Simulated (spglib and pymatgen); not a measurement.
Space group I4₁/a, origin choice 1 (No. 88); a = b = 5.1534 Å, c = 11.7175 Å, α = β = γ = 90.00°

```csv
atom,site,symmetry,x,y,z
Pr,4a,-4..,0.0000,0.0000,0.0000
As,4b,-4..,0.0000,0.0000,0.5000
O,16f,1,0.2545,0.1341,0.1726
```

**Question.** Treat the ions as point charges Pr +3, As +5, O -2: what are the Madelung potentials and the lattice sum per formula unit?

**Answer.** Ewald energy -285.63 eV per PrAsO4 (-27560 kJ/mol). Potentials: Pr (4a) -30.54 V, As (4b) -55.11 V, O (16f) 25.51 V (zero of potential: the cell average). This is the point-charge term alone, without repulsion, polarisation or covalency.

The structure is the DFT-relaxed one (GGA, GGA+U or r2SCAN) of Materials Project entry mp-754109. (spglib and pymatgen; tolerance 0.01 Å.)
